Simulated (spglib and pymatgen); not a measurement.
```yaml
crystal:
  lattice:
    - [2.18953, -9.72767, 0.00000]
    - [2.18953, 9.72767, 0.00000]
    - [0.00000, 0.00000, 13.42813]
  atoms:
    - { symbol: Ba, position: [0.38680, 0.61320, 0.14590] }
    - { symbol: Ba, position: [0.61320, 0.38680, 0.64590] }
    - { symbol: Ba, position: [0.62810, 0.37190, 0.01980] }
    - { symbol: Ba, position: [0.37190, 0.62810, 0.51980] }
    - { symbol: In, position: [0.94080, 0.05920, 0.88830] }
    - { symbol: In, position: [0.05920, 0.94080, 0.38830] }
    - { symbol: Bi, position: [0.28270, 0.71730, 0.80900] }
    - { symbol: Bi, position: [0.71730, 0.28270, 0.30900] }
    - { symbol: Se, position: [0.78350, 0.21650, 0.66360] }
    - { symbol: Se, position: [0.21650, 0.78350, 0.16360] }
    - { symbol: Se, position: [0.00340, 0.99660, 0.05750] }
    - { symbol: Se, position: [0.99660, 0.00340, 0.55750] }
    - { symbol: Se, position: [0.45410, 0.54590, 0.77610] }
    - { symbol: Se, position: [0.54590, 0.45410, 0.27610] }
    - { symbol: Se, position: [0.14180, 0.85820, 0.83020] }
    - { symbol: Se, position: [0.85820, 0.14180, 0.33020] }
    - { symbol: Se, position: [0.81250, 0.18750, 0.96410] }
    - { symbol: Se, position: [0.18750, 0.81250, 0.46410] }
```

Question: Convert this structure to an XYZ file.

Answer: 
```xyz
18
Lattice="2.1895 -9.7277 0.0000 2.1895 9.7277 0.0000 0.0000 0.0000 13.4281" Properties=species:S:1:pos:R:3 pbc="T T T"
Ba     2.1895     2.2023     1.9592
Ba     2.1895    -2.2023     8.6732
Ba     2.1895    -2.4922     0.2659
Ba     2.1895     2.4922     6.9799
In     2.1895    -8.5759    11.9282
In     2.1895     8.5759     5.2141
Bi     2.1895     4.2276    10.8634
Bi     2.1895    -4.2276     4.1493
Se     2.1895    -5.5156     8.9109
Se     2.1895     5.5156     2.1968
Se     2.1895     9.6615     0.7721
Se     2.1895    -9.6615     7.4862
Se     2.1895     0.8930    10.4216
Se     2.1895    -0.8930     3.7075
Se     2.1895     6.9689    11.1480
Se     2.1895    -6.9689     4.4340
Se     2.1895    -6.0798    12.9461
Se     2.1895     6.0798     6.2320
```

The structure is the DFT-relaxed one (GGA, GGA+U or r2SCAN) of Materials Project entry mp-1105202. Worked out with spglib and pymatgen to 0.01 Å.
